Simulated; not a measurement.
## Unnamed-code run on Al₂Te₃ (P1, 5 atoms in the cell): self-consistent single point

Method of the run: LDA (PW92), default PAW files made with PBE (plane waves; the unnamed code).

Input as run:

Input for the unnamed code:
```yaml
crystal:
  lattice:
    - [1.893570, 1.093253, 8.790127]
    - [-1.893570, 1.093253, 8.790127]
    - [0.000000, -2.186506, 8.790127]
  atoms:
    - { symbol: Al, position: [0.403154, 0.403303, 0.390001] }
    - { symbol: Al, position: [0.600421, 0.604079, 0.598359] }
    - { symbol: Te, position: [0.001924, -0.003811, 0.002649] }
    - { symbol: Te, position: [0.205002, 0.205635, 0.213419] }
    - { symbol: Te, position: [0.789499, 0.790794, 0.795571] }
basis:
  ecutwfc: 420.0
kpoints:
  mp_grid: { grid: [6, 6, 6] }
hamiltonian:
  xc: lda
  pseudopotentials: { kind: paw }
scf:
  occupations: { method: fermi_dirac, width: 0.1 }
output:
  forces: true
  eigenvalues: true
  stress: true
```

Output (repeated stretches shortened):

```
WARN dft: RAYON_NUM_THREADS=1 ignored (pool sized by the plan → 1); use --threads N
basis.fft_grid_basis auto: the FFT boxes are laid along the combinations [[1, 0, -1], [0, 1, -1], [0, 0, 1]] of the cell's own vectors, 3.787, 3.787 and 9.058 …
Pseudopotentials: kind: paw
Pseudopotential: Al, paw, valence charge 3
Pseudopotential: Te, paw, valence charge 16
Crystal: 5 atoms, lattice volume = 109.181 Å³
Basis set: ecut = 420 eV, 2159 PW (Γ), FFT grids on a1−a3, a2−a3, a3
Bands: 33, of which v1, the nominal top of the filled ones, is band 27 counted from 1 (26 counted from 0)
Symmetry: 1 space group operations
Space group: P1 (ITA 1), of the structure as read, at distance tolerance 4.8e-5 Å
k-points: 112 of 216 (time reversal used)
PAW frozen core: Al, regenerated for the run's functional, and the local potential with it
PAW frozen core: Te, regenerated for the run's functional, and the local potential with it
Initial density: superposition of atomic densities (neutral atoms: chi_scale 0, normalization atom), corrected by the library's trained network
Initial wavefunctions: pseudopotential atomic-orbital guess
Eigensolver: davidson
Functional: x = slater, c = lda
SCF iter   1: F=—  HF=-21508.299274 eV  |F-HF|=—  |Δ(HF+E_count)|=         —  Δρ=5.00e-3  dr2=2.77e-2  ethr=1.77e-3  ⟨swp⟩=7.4  Hψ=17841  notcnv=0
all-band conjugate gradients solve this SCF's bands
preconditioner: auto → Kerker (q_TF=auto, 2.426 Å⁻¹)
SCF iter   2: F=—  HF=-21508.293301 eV  |F-HF|=—  |Δ(HF+E_count)|=   5.97e-3  Δρ=2.87e-3  dr2=1.12e-2  ethr=5.13e-5  ⟨swp⟩=1.8  Hψ=4786  notcnv=0
SCF iter   3: F=—  HF=-21508.290803 eV  |F-HF|=—  |Δ(HF+E_count)|=   2.50e-3  Δρ=4.31e-4  dr2=4.34e-4  ethr=2.08e-5  ⟨swp⟩=2.4  Hψ=5373  notcnv=0
SCF iter   4: F=—  HF=-21508.290694 eV  |F-HF|=—  |Δ(HF+E_count)|=   1.08e-4  Δρ=2.28e-4  dr2=7.89e-5  ethr=8.04e-7  ⟨swp⟩=2.0  Hψ=6717  notcnv=0
SCF iter   5: F=—  HF=-21508.290644 eV  |F-HF|=—  |Δ(HF+E_count)|=   4.99e-5  Δρ=6.95e-5  dr2=1.80e-5  ethr=1.46e-7  ⟨swp⟩=2.0  Hψ=6686  notcnv=0
SCF iter   6: F=—  HF=-21508.290641 eV  |F-HF|=—  |Δ(HF+E_count)|=   3.70e-6  Δρ=2.81e-5  dr2=2.09e-6  ethr=3.34e-8  ⟨swp⟩=2.6  Hψ=6089  notcnv=0
SCF iter   7: F=—  HF=-21508.290640 eV  |F-HF|=—  |Δ(HF+E_count)|=   5.85e-7  Δρ=6.45e-6  dr2=1.14e-7  ethr=3.87e-9  ⟨swp⟩=2.6  Hψ=6720  notcnv=0
SCF iter   8: F=-21508.290640 eV  HF=-21508.290640 eV  |F-HF|=8.95e-9  |Δ(HF+E_count)|=   3.50e-8  Δρ=2.37e-6  dr2=9.55e-9  ethr=1.85e-10  ⟨swp⟩=7.5  Hψ=15638  notcnv=0
SCF 1 converged in 8 iterations: F = -21508.290640 eV  dr2 = 9.55e-9
SCF converged after 8 iterations
Free energy (F): -21508.290640 eV
Harris-Foulkes:  -21508.290640 eV  (|F-HF|=8.95e-9)
Internal energy: -21508.225067 eV  (E = F + TS)
E sigma→0 (E₀):  -21508.257854 eV
Entropy (-TS):   -0.065573 eV (-13.115 meV/atom)
Fermi energy:    11.428694 eV
--- Per-component energies (eV) ---
  E_band       = -630.384430
  E_kinetic    = 603.376798
  E_local      = -3609.309657  (includes V_loc(G=0)·N_el)
  E_nonlocal   = -890.889465
  E_hartree    = 2402.500848
  E_xc         = -456.582206
  E_vxc        = -381.494559  (∫ρ·V_xc dr)
  E_paw        = -14417.707073  (= ΣΔE_a)
  E_vpaw       = -1157.064692  (= ΣTr[D̂ρ^β])
  E_aug_tail   = -0.000528  (compensation charges beyond the density's cutoff)
  E_ewald      = -5141.761200
  E_core_change = 2.147417  (= ΣΔE_core)
  E_smearing   = -0.065573  (= −TS)
  E_closure    = 0.000000  (closes the sum)
  Σ components = -21508.290640   (vs F -21508.290640, Δ=0.00e0)
--- Forces (eV/Å), atoms counted from 1 ---
  atom   1  Al     0.00678168    -0.19680835     0.62517475
  atom   2  Al     0.04016661    -0.09663796    -0.56577942
  atom   3  Te    -0.03705059     0.05398311    -0.06110764
  atom   4  Te    -0.01703071     0.10302080     1.83356433
  atom   5  Te     0.00713339     0.13644274    -1.83184913
  max |Σ_I F_I| component: 2.90e-6 eV/Å
--- Stress (GPa, compression-positive) ---
       10.366194      -0.032438       0.038569
       -0.032438      10.450836       0.055016
        0.038569       0.055016       8.359231
  P = ⅓ Tr σ = 9.7254 GPa (97.254 kbar)
  The stress holds the Pulay correction. Without it, at fixed plane waves, as pw.x and ABINIT print it: P = 9.6731 GPa
--- Band table (eV; the first three rows and the last of 112) ---
  k-point 0: bands = ["-25.7937", "-25.7913", "-25.7866", "-25.7773", "-25.7768", "-25.4197", "-25.4186", "-25.4097", "-25.3877", "-25.3743", "-25.3742", "-25.3488", "-25.3481", "-25.3416", "-25.3414", "-2.9652", "-1.7813", "-0.6753", "5.2149", [...]
  k-point 1: bands = ["-25.7934", "-25.7921", "-25.7856", "-25.7771", "-25.7751", "-25.4201", "-25.4190", "-25.4052", "-25.3887", "-25.3748", "-25.3718", "-25.3503", "-25.3476", "-25.3418", "-25.3400", "-2.6303", "-1.5209", "-0.3876", "5.1446", [...]
  k-point 2: bands = ["-25.7940", "-25.7929", "-25.7845", "-25.7761", "-25.7713", "-25.4201", "-25.4182", "-25.4000", "-25.3905", "-25.3752", "-25.3663", "-25.3537", "-25.3473", "-25.3424", "-25.3365", "-1.6987", "-0.8544", "0.2056", "4.3994", [...]
  k-point 111: bands = ["-25.7937", "-25.7913", "-25.7866", "-25.7773", "-25.7768", "-25.4196", "-25.4185", "-25.4097", "-25.3877", "-25.3743", "-25.3741", "-25.3488", "-25.3481", "-25.3416", "-25.3414", "-2.6542", "-2.4528", "-0.0119", "3.5595", [...]
```

The run converged in 8 iterations.

The starting cell was generated: these elements placed on a structure prototype, without a prior relaxation; it need not be a known phase or ordering of this composition. Its atoms were displaced at random. Spin-orbit coupling is off. With a pressure of about 10 GPa the cell is away from its equilibrium volume at this level. Forces in this geometry exceed 1 eV/Å. The unnamed code's pressure includes its estimate of the finite-basis (Pulay) stress. The run gives no clean gap (levels at the Fermi energy touch, overlap or are partly filled at this smearing), which alone does not show that the compound is a metal.

Cost on one core of a shared machine: roughly 40 s.
